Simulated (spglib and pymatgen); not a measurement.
Space group Amm2 (No. 38); a = 3.494 Å, b = 4.467 Å, c = 5.935 Å, α = 90.00°, β = 90.00°, γ = 90.00°

| atom | site | symmetry | x | y | z |
|---|---|---|---|---|---|
| Tm | 2a | mm2 | 0.0000 | 0.0000 | 0.0033 |
| Ni | 2b | mm2 | 0.5000 | 0.5000 | 0.1130 |
| C | 4e | m.. | 0.5000 | 0.1536 | 0.3028 |

Q: What layers does a cut along (001) meet, and what is the surface unit cell?

A: Surface mesh 3.494 Å × 4.467 Å, angle 90.0°, area 15.61 Å². The stacking repeats (up to a lateral shift) every 2.967 Å. Layers (atoms within 0.1 Å grouped), per mesh:

| layer | height (Å) | atoms | gap to next (Å) |
|---|---|---|---|
| 1 | 0.00 | Tm | 0.65 |
| 2 | 0.65 | Ni | 1.13 |
| 3 | 1.78 | C2 | 1.19 |

Coordinates from mp-4037 of the Materials Project (computed, not measured). Analysis: spglib and pymatgen, 0.01 Å.
